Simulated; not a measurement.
Bond stretch in Al2, triplet.

Level of theory: FIC MRCISD+Q on CASSCF(6,8)/cc-pVTZ, frozen core.

Relative to R = 2.73 Å, what are the energies at R = 2.59, 3.01, 3.68, 4.46 Å?

0.045 eV at 2.59 Å, 0.114 eV at 3.01 Å, 0.670 eV at 3.68 Å, 1.103 eV at 4.46 Å.

The scan ran from 2.18 to 8.35 Å; beyond the distances shown one of the unrestricted levels run for this scan, shown here or not, changes its spin distribution in one step.
